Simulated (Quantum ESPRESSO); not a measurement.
Field gradients of Sr$_{2}$H$_{3}$I from a PBE PAW density (pw.x of a modified build of Quantum ESPRESSO, JTH datasets) with the all-electron reconstruction of Petrilli and co-workers. The input of pw.x:

```
&CONTROL
  calculation = 'scf'
  prefix = 'x'
  pseudo_dir = './pseudo'
  outdir = './out'
  tprnfor = .true.
/
&SYSTEM
  ibrav = 0
  nat = 6
  ntyp = 3
  ecutwfc = 60
  ecutrho = 240
  occupations = 'fixed'
  nbnd = 19
/
&ELECTRONS
  conv_thr = 1e-11
/
ATOMIC_SPECIES
Sr 87.620 Sr.GGA_PBE-JTH.UPF
H 1.008 H.GGA_PBE-JTH.UPF
I 126.904 I.GGA_PBE-JTH.UPF
CELL_PARAMETERS angstrom
    4.242730016715     0.000000000000     0.000000000000
   -2.121365008358     3.674311975874     0.000000000000
    0.000000000000     0.000000000000     7.682750000000
ATOMIC_POSITIONS crystal
Sr     0.666667000000     0.333333000000     0.683866469038
Sr     0.333333666667     0.666666333333     0.316133530962
H      0.000000333333    -0.000000333333     0.500000000000
H      0.666667000000     0.333333000000     0.357250000000
H      0.333333666667     0.666666333333     0.642750000000
I      0.000000333333    -0.000000333333     0.000000000000
K_POINTS automatic
6 6 3 0 0 0
```
The cell was made here from a computed Materials Project entry: Sr1 and its equivalents moved by 0.04 Å along (0.00, 0.00, 1.00), space group kept. The parent is Sr2H3I in P-3m1; whether this form has been observed was not checked. Stability against distortions was not tested.

Vzz is the sum of three terms, each taken along its main axis: the smooth valence density, the ions (nucleus and frozen core) with the augmentation charges of all other spheres, and the all-electron minus smooth density in the atom's own sphere. The split hangs on the datasets.  Cores are frozen. Sr, I had no test against all-electron runs. Spin–orbit coupling is left out, a limit on I.

```csv
site,smooth valence density,ions and other spheres,own sphere,Vzz (a.u.)
"Sr (atoms 1, 2)",0.009,-0.003,___,___
I (atom 6),-0.063,0.073,___,___
```

What belongs in the gaps?


- Sr (atoms 1, 2), own sphere: 0.336
- Sr (atoms 1, 2), Vzz (a.u.): 0.342
- I (atom 6), own sphere: 0.954
- I (atom 6), Vzz (a.u.): 0.964
